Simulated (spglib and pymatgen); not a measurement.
Space group Cmmm (No. 65); a = 8.149 Å, b = 11.296 Å, c = 3.858 Å, α = β = γ = 90.00°

| atom | site | symmetry | x | y | z |
|---|---|---|---|---|---|
| Ca | 4f | ..2/m | 0.2500 | 0.2500 | 0.5000 |
| Sn | 2a | mmm | 0.0000 | 0.0000 | 0.0000 |
| S | 4i | m2m | 0.0000 | 0.2291 | 0.0000 |
| S | 4h | 2mm | 0.2827 | 0.5000 | 0.5000 |

Generate every atomic position in the conventional cell.

14 atoms, in fractional coordinates:

```
atom       x       y       z
----  ------  ------  ------
Ca    0.2500  0.2500  0.5000
Ca    0.2500  0.7500  0.5000
Ca    0.7500  0.2500  0.5000
Ca    0.7500  0.7500  0.5000
Sn    0.0000  0.0000  0.0000
Sn    0.5000  0.5000  0.0000
S     0.0000  0.2291  0.0000
S     0.0000  0.7709  0.0000
S     0.5000  0.2709  0.0000
S     0.5000  0.7291  0.0000
S     0.2173  0.0000  0.5000
S     0.2827  0.5000  0.5000
S     0.7173  0.5000  0.5000
S     0.7827  0.0000  0.5000
```

The structure is the DFT-relaxed one (GGA, GGA+U or r2SCAN) of Materials Project entry mp-866818. Worked out with spglib and pymatgen to 0.01 Å.
